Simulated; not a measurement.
**How far to go with the k-point mesh at a smearing width of 0.3 eV: Pd (Fm-3m, 1 atom in the cell)**

```
CELL_PARAMETERS angstrom
      0.00000     1.95084     1.95084
      1.95084     0.00000     1.95084
      1.95084     1.95084     0.00000
ATOMIC_POSITIONS crystal
  Pd 0.00000 0.00000 0.00000
```

Level of theory: PBE (plane waves, PAW).

Base settings: basis.ecutwfc = 420 eV; kpoints.mp_grid.grid = 14 14 14; hamiltonian.xc = pbe; hamiltonian.pseudopotentials = {kind: paw} (the program's default PAW files); scf.occupations.method = fermi_dirac; scf.occupations.width = 0.1 eV.

In this ladder: scf.occupations.width = 0.3 eV.

The count of work is k-points × plane waves × bands × iterations; it is no time. 

The starting cell has typed, rounded lattice constants, without a prior relaxation at this level. Its lattice was rescaled by up to half a per cent. Spin polarisation is off. In the base run, with a pressure of about 6 GPa the cell is away from its equilibrium volume at this level. The program's pressure includes its estimate of the finite-basis (Pulay) stress.

Steps (kpoints.mp_grid.grid): 5 5 5; 6 6 6; 7 7 7; 9 9 9; 11 11 11; 13 13 13; 16 16 16; 19 19 19; 28 28 28; 34 34 34.

Task: What is the coarsest kpoints.mp_grid.grid that holds the pressure within 1 GPa of the last step, with all finer ones?

Result: 6 6 6, at 0.015 of the last step's count of work; the step before is off by 2.4 GPa.

Task: What is the coarsest kpoints.mp_grid.grid that holds the free energy within 0.5 meV/atom of the last step, with all finer ones?

Result: 16 16 16, at 0.14 of the last step's count of work; the step before is off by 0.70 meV/atom.

```csv
kpoints.mp_grid.grid,free energy less the last step's (meV/atom),pressure (GPa),count of work / last
5 5 5,112.70,10.08,0.0094
6 6 6,-16.57,7.36,0.015
7 7 7,-4.82,7.52,0.019
9 9 9,-6.25,7.54,0.033
11 11 11,1.22,7.84,0.053
13 13 13,0.70,7.77,0.079
16 16 16,0.22,7.75,0.14
19 19 19,0.05,7.73,0.21
28 28 28,0.00,7.72,0.59
34 34 34,0.00,7.72,1.0
```

Keys are those of the program.
